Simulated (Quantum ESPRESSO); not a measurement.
# A self-consistent single point of BaTe (Fm-3m, 2 atoms in the cell) with Quantum ESPRESSO

Method of the run: PBE, PseudoDojo standard norm-conserving (PBE) pseudopotentials (plane waves; Quantum ESPRESSO 7.5).

This input was run:

```fortran
&CONTROL
 calculation = 'scf',
 prefix = 'BaTe',
 outdir = './tmp/',
 pseudo_dir = './',
 tprnfor = .true.,
 tstress = .true.,
/
&SYSTEM
 ibrav = 0,
 nat = 2,
 ntyp = 2,
 ecutwfc = 85,
 occupations = 'smearing',
 smearing = 'fermi-dirac',
 degauss = 0.000734986,
/
&ELECTRONS
 conv_thr = 1.0d-10,
 mixing_beta = 0.4,
/
ATOMIC_SPECIES
Ba   137.3270  Ba.upf
Te   127.6000  Te.upf
ATOMIC_POSITIONS {angstrom}
Ba    0.000000000    0.000000000    0.000000000
Te    3.500000000    3.500000000    3.500000000
K_POINTS {automatic}
8 8 8  0 0 0
CELL_PARAMETERS {angstrom}
   0.000000000     3.500000000     3.500000000
   3.500000000     0.000000000     3.500000000
   3.500000000     3.500000000     0.000000000
```

Output, abridged:

```
     Message from routine setup:
     using ibrav=0 with symmetry is DISCOURAGED, use correct ibrav instead
     G-vector sticks info
     --------------------
     sticks:   dense  smooth     PW     G-vecs:    dense   smooth      PW
     Sum        2053    2053    583                61239    61239    9305

     bravais-lattice index     =            0
     lattice parameter (alat)  =       9.3537  a.u.
     unit-cell volume          =     578.6697 (a.u.)^3
     number of atoms/cell      =            2
     number of atomic types    =            2
     number of electrons       =        26.00
     number of Kohn-Sham states=           17
     kinetic-energy cutoff     =      85.0000  Ry
     charge density cutoff     =     340.0000  Ry
     scf convergence threshold =      1.0E-10
     mixing beta               =       0.4000
     number of iterations used =            8  plain     mixing
     Exchange-correlation= PBE
                           (   1   4   3   4   0   0   0)

     crystal axes: (cart. coord. in units of alat)
               a(1) = (   0.000000   0.707107   0.707107 )
               a(2) = (   0.707107   0.000000   0.707107 )
               a(3) = (   0.707107   0.707107   0.000000 )

     reciprocal axes: (cart. coord. in units 2 pi/alat)
               b(1) = ( -0.707107  0.707107  0.707107 )
               b(2) = (  0.707107 -0.707107  0.707107 )
               b(3) = (  0.707107  0.707107 -0.707107 )

     ./Ba.upf
     Pseudo is Norm-conserving + core correction, Zval = 10.0
     Using radial grid of 1950 points,  8 beta functions with:

     ./Te.upf
     Pseudo is Norm-conserving + core correction, Zval = 16.0
     Using radial grid of 1294 points,  9 beta functions with:

     atomic species   valence    mass     pseudopotential
     Ba               10.00   137.32700     Ba( 1.00)
     Te               16.00   127.60000     Te( 1.00)

     48 Sym. Ops., with inversion, found

   Cartesian axes

     site n.     atom                  positions (alat units)
         1        Ba     tau(   1) = (   0.0000000   0.0000000   0.0000000  )
         2        Te     tau(   2) = (   0.7071068   0.7071068   0.7071068  )

     number of k points=    29  Fermi-Dirac smearing, width (Ry)=  0.0007
                       cart. coord. in units 2pi/alat
        k(    1) = (   0.0000000   0.0000000   0.0000000), wk =   0.0039062
        k(    2) = (   0.0883883   0.0883883  -0.0883883), wk =   0.0312500
        k(    3) = (   0.1767767   0.1767767  -0.1767767), wk =   0.0312500
   [... 26 lines left out ...]

     Dense  grid:    61239 G-vectors     FFT dimensions: (  60,  60,  60)

     Initial potential from superposition of free atoms

     starting charge      25.9832, renormalised to      26.0000

     Self-consistent Calculation

     iteration #  1     ecut=    85.00 Ry     beta= 0.40
     Davidson diagonalization with overlap
     ethr =  1.00E-02,  avg # of iterations =  6.0

     Threshold (ethr) on eigenvalues was too large:
     Diagonalizing with lowered threshold

     Davidson diagonalization with overlap
     ethr =  1.61E-04,  avg # of iterations =  8.5

     total energy              =    -265.83014171 Ry
     estimated scf accuracy    <       0.03724212 Ry

     iteration #  2     ecut=    85.00 Ry     beta= 0.40
     Davidson diagonalization with overlap
     ethr =  1.43E-04,  avg # of iterations =  2.1

     total energy              =    -265.83410304 Ry
     estimated scf accuracy    <       0.00561423 Ry

     iteration #  3     ecut=    85.00 Ry     beta= 0.40
     Davidson diagonalization with overlap
     ethr =  2.16E-05,  avg # of iterations =  6.9

     total energy              =    -265.83526467 Ry
     estimated scf accuracy    <       0.00094984 Ry

   [... 5 blocks of this kind left out ...]

     iteration #  9     ecut=    85.00 Ry     beta= 0.40
     Davidson diagonalization with overlap
     ethr =  6.81E-11,  avg # of iterations =  4.8

     total energy              =    -265.83552924 Ry
     estimated scf accuracy    <          2.1E-09 Ry

     iteration # 10     ecut=    85.00 Ry     beta= 0.40
     Davidson diagonalization with overlap
     ethr =  8.19E-12,  avg # of iterations =  5.1

     End of self-consistent calculation

          k = 0.0000 0.0000 0.0000 (  7727 PWs)   bands (ev):

   -28.4244 -28.4244 -28.4153 -28.4153 -28.4153 -20.4001  -5.5425  -5.5425
    -5.5425  -2.9617   6.5307   6.5307   6.5307   9.5065   9.5439   9.5440
     9.5440

          k = 0.0884 0.0884-0.0884 (  7670 PWs)   bands (ev):

   -28.4244 -28.4244 -28.4153 -28.4153 -28.4153 -20.3981  -5.6158  -5.5441
    -5.5441  -2.8473   6.0379   6.3133   6.3133   9.5405   9.7319   9.7319
    10.1688

   [... 27 blocks of this kind left out ...]

     the Fermi energy is     7.2054 ev

!    total energy              =    -265.83552924 Ry
     estimated scf accuracy    <          2.0E-11 Ry
     smearing contrib. (-TS)   =       0.00000000 Ry
     internal energy E=F+TS    =    -265.83552924 Ry

     The total energy is F=E-TS. E is the sum of the following terms:
     one-electron contribution =    -123.76720528 Ry
     hartree contribution      =      70.04191640 Ry
     xc contribution           =     -62.35872757 Ry
     ewald contribution        =    -149.75151280 Ry

     convergence has been achieved in  10 iterations

     Forces acting on atoms (cartesian axes, Ry/au):

     atom    1 type  1   force =     0.00000000   -0.00000000    0.00000000
     atom    2 type  2   force =     0.00000000    0.00000000    0.00000000

     Total force =     0.000000     Total SCF correction =     0.000000

          total   stress  (Ry/bohr**3)                   (kbar)     P=        7.93
   0.00005391   0.00000000  -0.00000000            7.93        0.00       -0.00
   0.00000000   0.00005391  -0.00000000            0.00        7.93       -0.00
  -0.00000000  -0.00000000   0.00005391           -0.00       -0.00        7.93

   JOB DONE.
```

The run converged in 10 iterations.

The starting cell has typed, rounded lattice constants, without a prior relaxation at this level.

Cost on one core of a shared machine: roughly 2 min.
